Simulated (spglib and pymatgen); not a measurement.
RbNiBr$_{3}$ in P6₃/mmc

Space group P6₃/mmc (No. 194); a = 7.356 Å, b = 7.356 Å, c = 6.232 Å, α = 90.00°, β = 90.00°, γ = 120.00°

```
atom  site  symmetry       x       y       z
----  ----  --------  ------  ------  ------
Rb      2d      -6m2  0.6667  0.3333  0.2500
Ni      2a      -3m.  0.0000  0.0000  0.0000
Br      6h       mm2  0.1591  0.3182  0.2500
```

### Question
Expand the sites to the full conventional cell.

### Answer
10 atoms, in fractional coordinates:

```csv
atom,x,y,z
Rb,0.3333,0.6667,0.7500
Rb,0.6667,0.3333,0.2500
Ni,0.0000,0.0000,0.0000
Ni,0.0000,0.0000,0.5000
Br,0.1591,0.3182,0.2500
Br,0.1591,0.8409,0.2500
Br,0.3182,0.1591,0.7500
Br,0.6818,0.8409,0.2500
Br,0.8409,0.1591,0.7500
Br,0.8409,0.6818,0.7500
```

Structure: Materials Project mp-27409, relaxed with DFT. (spglib and pymatgen; tolerance 0.01 Å.)
